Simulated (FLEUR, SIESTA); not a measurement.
A SIESTA input for a self-consistent single point of ZnCo (P1, 2 atoms in the cell) (DFT, LDA PW92, numerical atomic orbitals DZP, PseudoDojo LDA standard norm-conserving potentials (rewritten from UPF to PSML)):

```
# files in the folder: Zn.psml Co.psml (PseudoDojo LDA standard)
SystemName  ZnCo
SystemLabel znco

NumberOfAtoms                2
NumberOfSpecies              2
%block ChemicalSpeciesLabel
  1 30 Zn
  2 27 Co
%endblock ChemicalSpeciesLabel
LatticeConstant              2.607220 Ang
%block LatticeVectors
     1.000000000    0.000000000    0.000000000
    -0.500000000    0.866025498    0.000000000
     0.000000000    0.000000000    1.600049094
%endblock LatticeVectors
AtomicCoordinatesFormat      Bohr
%block AtomicCoordinatesAndAtomicSpecies
     2.442708710    1.367780962   -0.050516396  1
     0.020759627    0.054500456    3.992182736  2
%endblock AtomicCoordinatesAndAtomicSpecies

XC.functional                LDA
XC.authors                   PW92
PAO.BasisSize                DZP
PAO.EnergyShift              0.01 Ry
MeshCutoff                   300 Ry
%block kgrid.MonkhorstPack
    9   0   0  0.0
    0   9   0  0.0
    0   0   5  0.0
%endblock kgrid.MonkhorstPack
OccupationFunction           FD
ElectronicTemperature        100.0 meV
Spin                         polarized
%block DM.InitSpin
  1 +0.00
  2 +3.00
%endblock DM.InitSpin

MaxSCFIterations             150
SCF.Mixer.Method             Pulay
SCF.Mixer.Weight             0.1
SCF.Mixer.History            8
SCF.DM.Tolerance             1.0E-05
Diag.ParallelOverK           true
WriteForces                  true
Charge.Mulliken              end
```

Task: Translate this input to FLEUR.

Result: One input that does it (others would too):

Input of the input generator:

```
scf ZnCo
&input film=f /
1.0000000000 -0.0000000127 0.0000000000
-0.4999999890 0.8660254101 0.0000000000
0.0000000000 0.0000000000 1.6000490070
4.9269320159
1.0 1.0 1.0

2
30 0.6560670000 0.3205600000 -0.0064080000 : 0.00
27 0.0106000000 0.0127730000 0.5064080000 : 3.00

&comp jspins=2 /
&exco xctyp='pz' /
&kpt div1=9 div2=9 div3=5 /
&end /
```

```xml
<?xml version="1.0" encoding="UTF-8" standalone="no"?>
<fleurInput fleurInputVersion="0.39">
   <comment>
      scf ZnCo                                                                                            
   </comment>
   <calculationSetup>
      <cutoffs Kmax="3.7" Gmax="13.0" GmaxXC="13.0" numbands="0"/>
      <scfLoop itmax="60" minDistance="0.00001" maxIterBroyd="25" imix="Anderson" alpha="0.05" precondParam="0.0" spinf="2.0"/>
      <coreElectrons ctail="T" frcor="F" kcrel="0" coretail_lmax="0"/>
      <xcFunctional name="pz" relativisticCorrections="F"/>
      <magnetism jspins="2"/>
      <soc l_soc="F" theta="0.0" phi="0.0" spav="F"/>
      <expertModes spex="0" secvar="F"/>
      <geometryOptimization l_f="T" forcealpha="1.0" forcemix="BFGS" epsdisp="0.00001" epsforce="0.00001"/>
      <ldaU l_linMix="F" mixParam="0.05" spinf="1.0"/>
   </calculationSetup>
   <cell>
      <bzIntegration valenceElectrons="27.0" mode="hist" fermiSmearingEnergy="0.00367493">
         <kPointListSelection listName="default-1"/>
         <!-- k-points included here -->
         <xi:include xmlns:xi="http://www.w3.org/2001/XInclude" href="kpts.xml"> </xi:include>
      </bzIntegration>
      <!-- symmetry operations included here -->
      <xi:include xmlns:xi="http://www.w3.org/2001/XInclude" href="sym.xml"> </xi:include>
      <bulkLattice scale="1.0">
         <bravaisMatrix>
            <row-1>    4.9269320159000003    -0.0000000625720366     0.0000000000000000</row-1>
            <row-2>   -2.4634659537537478     4.2668483196046179     0.0000000000000000</row-2>
            <row-3>    0.0000000000000000     0.0000000000000000     7.8833326795973031</row-3>
         </bravaisMatrix>
      </bulkLattice>
   </cell>
   <atomSpecies>
      <species name="Zinc (Zn)" element="Zn" atomicNumber="30">
         <mtSphere radius="2.16" gridPoints="761" logIncrement="0.016"/>
         <atomicCutoffs lmax="8" lnonsphr="6"/>
         <electronConfig flipSpins="F">
            <coreConfig>(1s1/2) (2s1/2) (2p1/2) (2p3/2) (3s1/2) (3p1/2) (3p3/2)</coreConfig>
            <valenceConfig>(4s1/2) (3d3/2) (3d5/2)</valenceConfig>
         </electronConfig>
         <energyParameters s="4" p="4" d="3" f="4"/>
         <lo type="HELO" l="2" n="4" eDeriv="0"/>
      </species>
      <species name="Cobalt (Co3.000" element="Co" atomicNumber="27">
         <mtSphere radius="2.16" gridPoints="761" logIncrement="0.016"/>
         <atomicCutoffs lmax="8" lnonsphr="6"/>
         <electronConfig flipSpins="F">
            <coreConfig>(1s1/2) (2s1/2) (2p1/2) (2p3/2) (3s1/2)</coreConfig>
            <valenceConfig>(3p1/2) (3p3/2) (4s1/2) (3d3/2) (3d5/2)</valenceConfig>
            <stateOccupation state="(3d3/2)" spinUp="2.0" spinDown="0.8"/>
            <stateOccupation state="(3d5/2)" spinUp="3.0" spinDown="1.2"/>
         </electronConfig>
         <energyParameters s="4" p="4" d="3" f="4"/>
         <lo type="SCLO" l="1" n="3" eDeriv="0"/>
      </species>
   </atomSpecies>
   <atomGroups>
      <atomGroup species="Zinc (Zn)">
         <relPos label="                   1">-.3439330000 .3205600000 -.0064080000</relPos>
         <force calculate="T" relaxXYZ="TTT"/>
      </atomGroup>
      <atomGroup species="Cobalt (Co3.000">
         <relPos label="                   2">.0106000000 .0127730000 -.4935920000</relPos>
         <force calculate="T" relaxXYZ="TTT"/>
      </atomGroup>
   </atomGroups>
   <output dos="F" band="F" slice="F">
      <checks vchk="F" cdinf="F"/>
      <bandDOS minEnergy="-.5*Htr" maxEnergy="0.5*Htr" sigma="0.015" storeEVData="T"/>
      <vacuumDOS vacdos="F" integ="F" star="F" nstars="0" locx1="0.0" locy1="0.0" locx2="0.0" locy2="0.0" nstm="0" tworkf="0.0"/>
      <unfoldingBand unfoldBand="F" supercellX="1" supercellY="1" supercellZ="1"/>
      <plotting iplot="0" polar="F">
         <plot TwoD="T" vec1="  1.0  0.0  0.0" vec2="  0.0  1.0  0.0" vec3="  0.0  0.0  1.0" zero="  0.0  0.0  0.0" file="plot"/>
      </plotting>
      <chargeDensitySlicing numkpt="0" minEigenval="0.0" maxEigenval="0.0" nnne="0" pallst="F"/>
      <specialOutput eonly="F"/>
      <magneticCircularDichroism mcd="F" energyLo="-10.0" energyUp="0.0"/>
   </output>
  <!-- We include the file relax.xml here to enable relaxations (see documentation) -->
  <xi:include xmlns:xi="http://www.w3.org/2001/XInclude" href="relax.xml"> <xi:fallback/> </xi:include>
</fleurInput>
```

Basis, cutoffs, solver keys and any potentials are the target program's own. This input uses DFT, LDA (Perdew-Zunger), all-electron FLAPW (FLEUR), scalar-relativistic valence. LDA parametrisations can differ slightly between programs.

The starting cell comes from a database of computed structures (which also holds hypothetical and non-ambient phases and stackings), without a prior relaxation at this level. Its atoms were displaced at random from the sites of space group no. 187.
